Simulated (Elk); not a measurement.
# Collinear magnetic orders of ScCo with Elk, part 2 of 2

Does ScCo prefer parallel or opposed moments, or none?

Elk 11.2.3 (patched build); PBE; all-electron APW+lo, Dirac cores, scalar-relativistic bands.

So far. Step 2 (Run 1 (ferro +)): After 26 cycles the largest moment stands at 0.445 μB.

### 3. Start 2: antiferro q=(0,1/2,1/2) +-

Another pattern of signs weighs the neighbour shells otherwise.

This order needs a doubled cell of 4 atoms. Its mesh is chosen so that both cells sample the same points.

Contents of elk.in:

```
tasks
  0

xctype
  20

rgkmax
  7.0

nempty
  12

swidth
  0.005

reducebf
  0.5

epsengy
  1e-05

maxscl
  100

lmaxi
  2

nrmtscf
  0.5

spinpol
  .true.

sppath
  './'

avec
  5.94318866195 0.00000000000 0.00000000000
  0.00000000000 11.88637732390 0.00000000000
  0.00000000000 5.94318866195 5.94318866195

atoms
  2
  'Sc.in'
  2
  0.5000000000 0.0000000000 0.5000000000   0.000000 0.000000 0.000000
  0.5000000000 0.5000000000 0.5000000000   0.000000 0.000000 0.000000
  'Co.in'
  2
  0.0000000000 0.0000000000 0.0000000000   0.000000 0.000000 -0.060000
  0.0000000000 0.5000000000 0.0000000000   0.000000 0.000000 0.060000

ngridk
  8 4 8
```

Started as:

```console
$ OMP_NUM_THREADS=4 elk
```

Numbers of over 12 decimals in the logs are rounded to 6 here.

Log:

```text
Info(gndstate): no moment of its own; a second start begins; STATE.OUT holds the state before
Info(gndstate): the second start gave no lower state; one of another order, or behind a
 stronger field, isn't excluded
Warning(gndstate): core states of species 2 leak from the muffin-tin :   0.4252174258E-03

--- INFO.OUT ---
┌─────────────────────────┐
│ Elk code version 11.2.3 │
└─────────────────────────┘

All units are atomic (Hartree, Bohr, etc.)

┌─────────────────────────────────────────────────┐
│ Ground-state run starting from atomic densities │
└─────────────────────────────────────────────────┘

Lattice vectors :
   5.943188662       0.000000000       0.000000000
   0.000000000       11.88637732       0.000000000
   0.000000000       5.943188662       5.943188662

Species : 1 (Sc)
 parameters loaded from : Sc.in
 name : scandium
 nuclear charge    :   -21.00000000
 electronic charge :    21.00000000
 atomic mass :    81949.61073
 muffin-tin radius :    2.400000000
 number of radial points in muffin-tin :    249
 inner part over the whole radius :   0.9435146705E-02
 number on inner part of muffin-tin    :    171
 approximate nuclear radius :   0.6711386133E-04
 number of mesh points to nuclear radius :     74
 atomic positions (lattice), magnetic fields (Cartesian) :
  1 :   0.00000000  0.00000000  0.00000000    0.00000000  0.00000000  0.00000000
  2 :   0.00000000  0.50000000  0.00000000    0.00000000  0.00000000  0.00000000

Species : 2 (Co)
 parameters loaded from : Co.in
 name : cobalt
 nuclear charge    :   -27.00000000
 electronic charge :    27.00000000
 atomic mass :    107428.6517
 muffin-tin radius :    2.400000000
 number of radial points in muffin-tin :    249
 inner part over the whole radius :   0.9633175861E-02
 number on inner part of muffin-tin    :    172
 approximate nuclear radius :   0.7243775530E-04
 number of mesh points to nuclear radius :     76
 atomic positions (lattice), magnetic fields (Cartesian) :
  1 :   0.50000000  0.00000000  0.50000000    0.00000000  0.00000000 -0.06000000
  2 :   0.50000000  0.50000000  0.50000000    0.00000000  0.00000000  0.06000000

Total number of atoms per unit cell :    4
Total muffin-tin volume :    231.6233432
 ratio of muffin-tin to unit cell volume :   0.5516883075

Spin treatment :
 spin-polarised
 global magnetic field (Cartesian) :    0.000000000       0.000000000       0.000000000
 collinear magnetisation in z-direction

Number of Bravais lattice symmetries :   16
Number of crystal symmetries         :   32
Crystal has inversion symmetry
Real symmetric eigensolver will be used

k-point grid :      8     4     8
k-point offset :    0.000000000       0.000000000       0.000000000
k-point set is reduced with full crystal symmetry group
Total number of k-points :       45

Muffin-tin radius times maximum |G+k| :    7.000000000
 using average radius
Maximum |G+k| for APW functions       :    2.916666667
Maximum (1/2)|G+k|²                   :    4.253472222
Maximum |G| for potential and density :    12.00000000
Constant for pseudocharge density :    7
 order of it for each species :   14  14
 order of it for pair densities of each species (exact exchange by exxq0 0: 14) :   10  10
Radial integration step length :    1

G-vector grid sizes :     24    48    35
Number of G-vectors :    12195

Maximum angular momentum used for
 APW functions            :    8
 outer part of muffin-tin :    6
 inner part of muffin-tin :    2

Number of empty states         :     48
Total number of valence states :    150
Total number of core states    :     44

Third-order local-orbitals added for an l without core states : T
Total number of local-orbitals :     80

Exchange-correlation functional :     20     0     0
 Perdew-Burke-Ernzerhof, Phys. Rev. Lett. 77, 3865 (1996)
 gradient requirement :    1
 generalised gradient approximation (GGA)

Smearing type :    3
 Fermi-Dirac
Smearing width :   0.5000000000E-02
Effective electronic temperature (K) :    1578.875124

Mixing type :    3
 Broyden mixing, J. Phys. A: Math. Gen. 17, L317 (1984)

Kohn-Sham potential initialised from atomic data

┌──────────────────────────────┐
│ Self-consistent loop started │
└──────────────────────────────┘

┌─────────────────┐
│ Loop number : 1 │
└─────────────────┘

Energies :
 Fermi                       :     0.169191
 sum of occupied eigenvalues :     -2507.0359639457
 electron kinetic            :      4376.2393149764
 core electron kinetic       :      3988.3378256515
 Coulomb                     :     -8493.5933824060
 Coulomb potential           :     -6603.3879977996
 nuclear-nuclear             :     -711.57650948234
 electron-nuclear            :     -8985.3010120543
 Hartree                     :      1203.2841391306
 Madelung                    :     -5191.8993835062
 xc potential                :     -279.75533482448
 xc effective B-field        :    -0.61348171548272E-01
 external B-field            :      0.000000
 exchange                    :     -194.08600414594
 correlation                 :     -4.328533
 electron entropic           :    -0.84870844437252E-02
 total energy                :     -4315.7770915006
 (external B-field energy excluded from total)

Density of states at Fermi energy :    98.10976814
 (states/Hartree/unit cell)

Estimated indirect band gap :   0.2507004878E-02
 from k-point 37 to k-point 36
Estimated direct band gap   :   0.5909359254E-02
 at k-point 29

Charges :
 core                        :    44.00000000
 valence                     :    52.00000000
 interstitial                :    4.747286344
 muffin-tins (core leakage)
  species : 1 (Sc)
   atom 1                    :    18.86358167     ( -0.4689691493E-04)
   atom 2                    :    18.86358167     ( -0.4689691493E-04)
  species : 2 (Co)
   atom 1                    :    26.76277515     (  0.4219670047E-03)
   atom 2                    :    26.76277515     (  0.4219670047E-03)
 total in muffin-tins        :    91.25271366
 total calculated charge     :    95.99899382
 total charge                :    96.00000000
 error                       :   0.1006178918E-02

Moments :
 interstitial                :   0.1848181499E-16
 muffin-tins
  species : 1 (Sc)
   atom 1                    :  -0.1322816735E-19
   atom 2                    :   0.1322816735E-19
  species : 2 (Co)
   atom 1                    :    1.137293562
   atom 2                    :   -1.137293562
 total in muffin-tins        :    0.000000000
 total moment                :   0.1848181499E-16

[... earlier loops left out ...]

┌──────────────────┐
│ Loop number : 64 │
└──────────────────┘

Energies :
 Fermi                       :     0.264049
 sum of occupied eigenvalues :     -2499.0365098961
 electron kinetic            :      4369.8019409622
 core electron kinetic       :      3988.1689685163
 Coulomb                     :     -8487.6317878849
 Coulomb potential           :     -6612.4929808261
 nuclear-nuclear             :     -711.57650948234
 electron-nuclear            :     -8964.3621895008
 Hartree                     :      1188.3069110982
 Madelung                    :     -5181.3852974719
 xc potential                :     -256.34547003206
 xc effective B-field        :    -0.57801679057618E-10
 external B-field            :      0.000000
 exchange                    :     -193.28917181088
 correlation                 :     -4.328187
 electron entropic           :    -0.60553825047715E-02
 total energy                :     -4315.4532610048
 (external B-field energy excluded from total)

Density of states at Fermi energy :    71.94850476
 (states/Hartree/unit cell)

Estimated indirect band gap :   0.3057875232E-02
 from k-point 19 to k-point 25
Estimated direct band gap   :   0.9395382138E-02
 at k-point 10

Charges :
 core                        :    44.00000000
 valence                     :    52.00000000
 interstitial                :    5.093715951
 muffin-tins (core leakage)
  species : 1 (Sc)
   atom 1                    :    19.23623070     ( -0.4689699147E-04)
   atom 2                    :    19.23623070     ( -0.4689699147E-04)
  species : 2 (Co)
   atom 1                    :    26.21691133     (  0.4252174258E-03)
   atom 2                    :    26.21691133     (  0.4252174258E-03)
 total in muffin-tins        :    90.90628405
 total calculated charge     :    95.99898055
 total charge                :    96.00000000
 error                       :   0.1019448343E-02

Moments :
 interstitial                :  -0.4751357609E-21
 muffin-tins
  species : 1 (Sc)
   atom 1                    :  -0.4652080013E-24
   atom 2                    :   0.4652080013E-24
  species : 2 (Co)
   atom 1                    :   0.3130751401E-04
   atom 2                    :  -0.3130751401E-04
 total in muffin-tins        :    0.000000000
 total moment                :  -0.4751357609E-21

┌──────────────────────────────┐
│ Self-consistent loop stopped │
└──────────────────────────────┘

Warning : core states of species 2 leak from the muffin-tin :   0.4252174258E-03

Wrote STATE.OUT
```

The job ended after 4.8 min (4 threads of Arm Neoverse N1, shared host; peak memory 0.16 GiB; 18 min of CPU time).

The moments died away, and this build then starts once more from a stronger push, within the same count of loops. That gave no lower state.

The spin moment in the muffin-tin sphere vanishes on all atoms.

Numbers from this step:

- final state: non-magnetic

It lies 4.90 meV a seeded atom over the first start.

### 4. Run 3 (antiferro q=(0,0,1/2) +-)

An opposed order shows whether the pairs that it reverses prefer unlike signs.

The cell is doubled to 4 atoms to hold this order. Its mesh is chosen so that both cells sample the same points.

Contents of elk.in:

```
tasks
  0

xctype
  20

rgkmax
  7.0

nempty
  12

swidth
  0.005

reducebf
  0.5

epsengy
  1e-05

maxscl
  100

lmaxi
  2

nrmtscf
  0.5

spinpol
  .true.

sppath
  './'

avec
  5.94318866195 0.00000000000 0.00000000000
  0.00000000000 5.94318866195 0.00000000000
  0.00000000000 0.00000000000 11.88637732390

atoms
  2
  'Sc.in'
  2
  0.5000000000 0.5000000000 0.2500000000   0.000000 0.000000 0.000000
  0.5000000000 0.5000000000 0.7500000000   0.000000 0.000000 0.000000
  'Co.in'
  2
  0.0000000000 0.0000000000 0.0000000000   0.000000 0.000000 -0.060000
  0.0000000000 0.0000000000 0.5000000000   0.000000 0.000000 0.060000

ngridk
  8 8 4
```

Started as:

```console
$ OMP_NUM_THREADS=4 elk
```

Log:

```text
Warning(gndstate): core states of species 2 leak from the muffin-tin :   0.4252194213E-03

--- INFO.OUT ---
┌─────────────────────────┐
│ Elk code version 11.2.3 │
└─────────────────────────┘

All units are atomic (Hartree, Bohr, etc.)

┌─────────────────────────────────────────────────┐
│ Ground-state run starting from atomic densities │
└─────────────────────────────────────────────────┘

Lattice vectors :
   5.943188662       0.000000000       0.000000000
   0.000000000       5.943188662       0.000000000
[...]
error                       :   0.6821560910E-03

Moments :
 interstitial                :   0.6634864654E-17
 muffin-tins
  species : 1 (Sc)
   atom 1                    :    0.000000000
   atom 2                    :    0.000000000
  species : 2 (Co)
   atom 1                    :   0.4291491182
   atom 2                    :  -0.4291491182
 total in muffin-tins        :    0.000000000
 total moment                :   0.6634864654E-17

┌──────────────────────────────┐
│ Self-consistent loop stopped │
└──────────────────────────────┘

Warning : core states of species 2 leak from the muffin-tin :   0.4252194213E-03

Wrote STATE.OUT

[key lines of the parts left out:]
total energy                :     -4315.4534907432
```

Elapsed: 1.7 min, on 4 threads; peak memory 0.16 GiB; 6.4 min of CPU time.

Spin moment in the muffin-tin sphere by atom:

```
atom  spin moment in the muffin-tin sphere (μB)
 Sc1                                      0.000
 Sc2                                      0.000
 Co3                                      0.429
 Co4                                     -0.429
```

Numbers from this step:

* density of states at the Fermi level: 2.146 states/eV/cell
* moment between the spheres: 0 μB
* magnetization: 0 μB
* final state: antiferromagnetic

It lies 1.77 meV a seeded atom over the first start, and its largest moment is 0.429 μB against 0.445 μB.

### 5. Run 4 (antiferro q=(1/2,1/2,1/2) +-)

Reversing part of the moments tests the sign of the couplings between them.

This order needs a doubled cell of 4 atoms. Its mesh is chosen so that both cells sample the same points.

Contents of elk.in:

```
tasks
  0

xctype
  20

rgkmax
  7.0

nempty
  12

swidth
  0.005

reducebf
  0.5

epsengy
  1e-05

maxscl
  100

lmaxi
  2

nrmtscf
  0.5

spinpol
  .true.

sppath
  './'

avec
  11.88637732390 0.00000000000 0.00000000000
  5.94318866195 5.94318866195 0.00000000000
  5.94318866195 0.00000000000 5.94318866195

atoms
  2
  'Sc.in'
  2
  0.7500000000 0.5000000000 0.5000000000   0.000000 0.000000 0.000000
  0.2500000000 0.5000000000 0.5000000000   0.000000 0.000000 0.000000
  'Co.in'
  2
  0.0000000000 0.0000000000 0.0000000000   0.000000 0.000000 -0.060000
  0.5000000000 0.0000000000 0.0000000000   0.000000 0.000000 0.060000

ngridk
  4 8 8
```

Started as:

```console
$ OMP_NUM_THREADS=4 elk
```

Log:

```text
Info(gndstate): no moment of its own; a second start begins; STATE.OUT holds the state before
Info(gndstate): the second start gave no lower state; one of another order, or behind a
 stronger field, isn't excluded
Warning(gndstate): core states of species 2 leak from the muffin-tin :   0.4252161396E-03

--- INFO.OUT ---
┌─────────────────────────┐
│ Elk code version 11.2.3 │
└─────────────────────────┘

All units are atomic (Hartree, Bohr, etc.)

┌─────────────────────────────────────────────────┐
[...]
error                       :   0.9610659865E-03

Moments :
 interstitial                :   0.1204109038E-21
 muffin-tins
  species : 1 (Sc)
   atom 1                    :  -0.1680246865E-26
   atom 2                    :   0.1680246865E-26
  species : 2 (Co)
   atom 1                    :  -0.1711907566E-03
   atom 2                    :   0.1711907566E-03
 total in muffin-tins        :    0.000000000
 total moment                :   0.1204109038E-21

┌──────────────────────────────┐
│ Self-consistent loop stopped │
└──────────────────────────────┘

Warning : core states of species 2 leak from the muffin-tin :   0.4252161396E-03

Wrote STATE.OUT

[key lines of the parts left out:]
total energy                :     -4315.4532619744
```

Wall time 1.7 min (4 threads); peak memory 0.15 GiB; 5.9 min of CPU time.

The moments died away, and this build then starts once more from a stronger push, within the same count of loops. That gave no lower state.

This step gave:

| Item | Value |
| --- | --- |
| final state | non-magnetic |

It lies 4.88 meV a seeded atom over the first start.

### 6. Start 5: no spin polarisation

This run holds no moments, which gives a state to set the others against.

Contents of elk.in:

```
tasks
  0

xctype
  20

rgkmax
  7.0

nempty
  12

swidth
  0.005

epsengy
  1e-05

maxscl
  100

lmaxi
  2

nrmtscf
  0.5

sppath
  './'

avec
  5.94318866195 0.00000000000 0.00000000000
  0.00000000000 5.94318866195 0.00000000000
  0.00000000000 0.00000000000 5.94318866195

atoms
  2
  'Sc.in'
  1
  0.5000000000 0.5000000000 0.5000000000   0.000000 0.000000 0.000000
  'Co.in'
  1
  0.0000000000 0.0000000000 0.0000000000   0.000000 0.000000 0.000000

ngridk
  8 8 8
```

Started as:

```console
$ OMP_NUM_THREADS=4 elk
```

Log:

```text
Warning(gndstate): core states of species 2 leak from the muffin-tin :   0.4252174004E-03

--- INFO.OUT ---
┌─────────────────────────┐
│ Elk code version 11.2.3 │
└─────────────────────────┘

All units are atomic (Hartree, Bohr, etc.)

┌─────────────────────────────────────────────────┐
│ Ground-state run starting from atomic densities │
└─────────────────────────────────────────────────┘

Lattice vectors :
   5.943188662       0.000000000       0.000000000
   0.000000000       5.943188662       0.000000000
[...]
interstitial                :    2.546848642
 muffin-tins (core leakage)
  species : 1 (Sc)
   atom 1                    :    19.23621699     ( -0.4689700012E-04)
  species : 2 (Co)
   atom 1                    :    26.21693437     (  0.4252174004E-03)
 total in muffin-tins        :    45.45315136
 total calculated charge     :    47.99950719
 total charge                :    48.00000000
 error                       :   0.4928087842E-03

┌──────────────────────────────┐
│ Self-consistent loop stopped │
└──────────────────────────────┘

Warning : core states of species 2 leak from the muffin-tin :   0.4252174004E-03

Wrote STATE.OUT

[key lines of the parts left out:]
total energy                :     -2157.7266313397
```

Elapsed: 3.9 s, on 4 threads; peak memory 0.05 GiB; 12 s of CPU time.

Numbers from this step:

- density of states at the Fermi level: 1.322 states/eV/cell
- final state: non-magnetic (no spin polarisation)

It lies 4.87 meV a seeded atom over the first start.

### 7. Another try

An input with a fault is tried, to see how the program answers.

Contents of elk.in:

```
tasks
  0

xctype
  20

rgkmax
  high

nempty
  12

swidth
  0.005

reducebf
  0.5

epsengy
  1e-05

maxscl
  100

lmaxi
  2

nrmtscf
  0.5

spinpol
  .true.

sppath
  './'

avec
  5.94318866195 0.00000000000 0.00000000000
  0.00000000000 5.94318866195 0.00000000000
  0.00000000000 0.00000000000 5.94318866195

atoms
  2
  'Sc.in'
  1
  0.5000000000 0.5000000000 0.5000000000   0.000000 0.000000 0.000000
  'Co.in'
  1
  0.0000000000 0.0000000000 0.0000000000   0.000000 0.000000 -0.060000

ngridk
  8 8 8
```

Started as:

```console
$ OMP_NUM_THREADS=4 elk
```

Log:

```text
┌─────────────────────────────────┐
│ Elk code version 11.2.3 started │
└─────────────────────────────────┘

Error(readinput): error reading from elk.in
Problem occurred in 'rgkmax' block
Check input convention in manual
```

Run time: 0.02 s. Hardware: 4 threads; peak memory 0.05 GiB.

The run ended with an error.

The program's message: “Error(readinput): error reading from elk.in”

The fault put into the input: a word for a number.

The value must be typed in digits.

### 8. Ranking

These are free energies at a smearing of 0.136 eV, so its entropy term is in the differences. They are divided by the number of seeded atoms, so that cells of unlike size compare. Wavevectors q in the names are fractions of the reciprocal vectors of the first run's cell.

Orders:

```
                       start        final state  typed order kept  energy over the lowest (meV a seeded atom)  largest sphere moment (μB)  net moment (μB a primitive cell)  DOS at the Fermi level (states/eV a primitive cell)  mesh matched  CPU time (s)
                     ferro +      ferromagnetic               yes                                           0                      0.4445                             0.231                                                1.117           yes         78.04
  antiferro q=(0,1/2,1/2) +-       non-magnetic                no                                       4.898                           0                                 0                                                1.322           yes          1050
    antiferro q=(0,0,1/2) +-  antiferromagnetic               yes                                       1.772                      0.4291                                 0                                                1.073           yes         381.5
antiferro q=(1/2,1/2,1/2) +-       non-magnetic                no                                       4.884                     1.71e-4                                 0                                                1.322           yes         351.9
        no spin polarisation       non-magnetic                 -                                       4.875                           0                                 0                                                1.322           yes         12.09
```

### 9. Summary of results

| Item | Value |
| --- | --- |
| lowest state found | ferromagnetic (typed ferro +) |
| largest site moment | 0.445 μB |
| next state | antiferromagnetic, 1.77 meV a seeded atom higher |
| energy gained by spin polarisation | 4.87 meV a seeded atom |

What this shows: The lowest state found is ferromagnetic, reached from the start ferro +, with moments up to 0.445 μB. The two lowest states lie so close that the mesh, the functional or spin–orbit coupling could swap them. Spin polarisation gains little. 2 starts left the typed pattern (a sign turned or a seeded moment died), so such an energy belongs to the state reached, not the one typed. This is the lowest of 5 finished starts, no proof of the ground state.

[Logs and program files are shortened in this print: banners, set-up blocks, solver, clock and traceback lines can be left out without a mark of their own.]

[Logs are printed without paths, hosts, clocks, repeated set-up lines and the standing remarks that a program may print on its own settings, such as how far it seeks lower states.]

[Hosts, paths, dates, database ids (printed as entryN), source tags and the programs' standing remarks are cut or masked in the printed files.]

[Where a cell is said to come from a database of computed structures, the database is the Materials Project.]
